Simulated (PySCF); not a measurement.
Gas-phase reaction: 3 SnH₄ + 2 SnF₃ → 4 SnH₃F + SnF₂

Energies from PySCF, thermal terms from the rigid-rotor harmonic-oscillator model, ideal gas at 1 bar. † marks an energy on the PBE0/def2-TZVP geometry and frequencies; other levels use their own. MP2 and CCSD(T) freeze the core. Open shells (unrestricted): SnF₃ (multiplicity 2); the rest are closed-shell singlets. Sn: scalar-relativistic def2 core potential, no spin-orbit coupling. SnF₃, SnH₃F: computed as isolated molecules; such fragments, hydroxides, amides, oligomers or adducts are transient or little studied in the gas. MP2 isn't extrapolated to the basis-set limit; its ΔH°(298 K) is -196.5 kJ in def2-SVP and -230.6 kJ in def2-TZVPP. CCSD(T) isn't extrapolated to the basis-set limit; its ΔH°(298 K) is -208.8 kJ in def2-SVP and -220.4 kJ in def2-TZVPP. The harmonic model lacks anharmonicity and excited electronic states, which grow with temperature; levels with a mode under 35 cm⁻¹ are left out.

```
level                ΔE electronic, kJ  ΔH°(298 K), kJ  ΔS°(298 K), J/K  ΔG°(800 K), kJ
-------------------  -----------------  --------------  ---------------  --------------
CCSD(T)/def2-TZVPP†               -223            -220               23            -238
MP2/def2-SVP†                     -199            -197               23            -214
MP2/def2-TZVPP†                   -233            -231               23            -248
PBE/def2-SVP                      -179            -177               17            -189
PBE0/def2-TZVP                    -206            -204               23            -221
LDA/def2-TZVP†                    -202            -199               23            -217
```
ΔH° is lowest at MP2/def2-TZVPP† and highest at PBE/def2-SVP. No reference value is set beside these.
